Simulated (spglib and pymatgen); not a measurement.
Space group P4/nmm, origin choice 1 (No. 129); a = 3.6727 Å, b = 3.6727 Å, c = 6.5767 Å, α = 90.00°, β = 90.00°, γ = 90.00°

```json
[
 {"atom": "Li", "site": "2c", "symmetry": "4mm", "x": "0.0000", "y": "0.5000", "z": "0.1565"},
 {"atom": "Fe", "site": "2b", "symmetry": "-4m2", "x": "0.5000", "y": "0.5000", "z": "0.5000"},
 {"atom": "As", "site": "2c", "symmetry": "4mm", "x": "0.5000", "y": "0.0000", "z": "0.2492"}
]
```

How many optical modes are there at Γ, of which symmetry, and which show in IR and Raman spectra?

Point group 4/mmm, 6 atoms in the primitive cell, 18 modes. Γ = 2A1g + B1g + 3Eg + 3A2u + 3Eu. Acoustic: A2u + Eu. IR active: 2A2u + 2Eu. Raman active: 2A1g + B1g + 3Eg. Silent: none. (Labels as in phonopy's character tables, standard setting.)

Coordinates from mp-21471 of the Materials Project (computed, not measured). Analysis: spglib and pymatgen, 0.01 Å.
